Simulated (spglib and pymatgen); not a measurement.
Simulated powder pattern, Co Kα, λ = 1.79026 Å (kinematic, ideal powder, no thermal factors, no anomalous dispersion; the 14 strongest lines at most, above 1 %, up to 2θ = 90°):

```tsv
2θ (°)	I/Imax (%)
22.10	44
25.58	22
36.49	68
43.07	100
45.09	16
52.55	1.8
57.69	11
59.34	9.5
65.67	24
70.21	32
77.52	20
81.81	8.4
83.22	5.0
88.85	11
```

Problem. Which structure gives this pattern?
(A) LaNdAl4, F-43m (No. 216), a = b = c = 8.0773 Å, α = β = γ = 90.00°
(B) SrCaAl4, F-43m (No. 216), a = b = c = 8.1352 Å, α = β = γ = 90.00°
(C) CaLaAl4, F-43m (No. 216), a = b = c = 8.0877 Å, α = β = γ = 90.00°
(D) La2MgAl3, R-3m, hexagonal axes (No. 166), a = b = 5.8802 Å, c = 14.0939 Å, α = β = 90.00°, γ = 120.00°

Solution. C, CaLaAl4, F-43m (No. 216), a = b = c = 8.0877 Å, α = β = γ = 90.00°

Other candidates: LaNdAl4, DFT-relaxed, Materials Project mp-1222785; SrCaAl4, DFT-relaxed, Materials Project mp-1218345; La2MgAl3, DFT-relaxed, Materials Project mp-1223215.

Coordinates from mp-1227048 of the Materials Project (computed, not measured). By spglib and pymatgen, symprec 0.01 Å.
